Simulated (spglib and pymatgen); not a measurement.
## NdN: a form to analyse

NdN: cubic, a = 5.1567 Å, b = 5.1567 Å, c = 5.1567 Å, α = 90.00°, β = 90.00°, γ = 90.00°.

Task: Give the spacings of the planes (-1 1 0) and (032) and the angle between them.

Result: d(-1 1 0) = 3.646 Å, d(032) = 1.430 Å, angle between normals 54.0°; both lie in the zone [2 2 -3].

Task: Compute d for (-2 2 3) and (3 -1 0) and their interplanar angle.

Result: d(-2 2 3) = 1.251 Å, d(3 -1 0) = 1.631 Å, angle between normals 127.8°; both lie in the zone [3 9 -4].

Task: Compute d for (212) and (133) and their interplanar angle.

Result: d(212) = 1.719 Å, d(133) = 1.183 Å, angle between normals 32.7°; both lie in the zone [-3 -4 5].

Structure: Materials Project mp-2599, relaxed with DFT. Analysis: spglib and pymatgen, 0.01 Å.
